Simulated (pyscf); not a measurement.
PySCF, gas phase, ωB97X-D3(BJ)/def2-SVP geometries.

Question: Estimate by transition-state theory the rate constant of H₂N–GaH–NH₂ + H₂N–GeH₃ → H₂N–Ga(NH₂)–NH₂ + germane (GeH₄) (singlet surface; Ga–H, Ge–N broken, Ga–N, Ge–H formed) at 600 K, with ωB97M-D3(BJ)/def2-TZVP energies (ideal gas, 1 atm, RRHO with modes under 100 cm⁻¹ raised to 100, one conformer, R ln 2 for chiral ones without a mode under 150 cm⁻¹; no tunnelling).

Answer: The electronic barrier is 11.2 kcal/mol and the thermal terms add +26.6, so ΔG‡ = 37.8 kcal/mol. With k_BT/h = 1.25e+13 s⁻¹ and RT = 1.192 kcal/mol, and a volume of 8.18e-20 cm³ per molecule at 1 atm, k = 1.7e-20 cm³ molecule⁻¹ s⁻¹. Wigner's tunnelling factor for 325i cm⁻¹ would be 1.03. A shift of 1 kcal/mol in the barrier changes k by a factor 2.3. On the reactant side the descent ends in an adduct with a Ga–N contact, 19.3 kcal/mol under the separated species and 25.9 kcal/mol under the saddle at ωB97X-D3(BJ)/def2-TZVP. What is counted as formed (Ga–N) is already present as a longer contact in the reactant adduct; forming that adduct is a step of its own. At ωB97X-D3(BJ)/def2-TZVP the barrier from the zero used here is 6.6 kcal/mol. This is the saddle that the search found; another between the same sides may lie lower. Elements up to Kr have no core potential and no relativistic terms here.
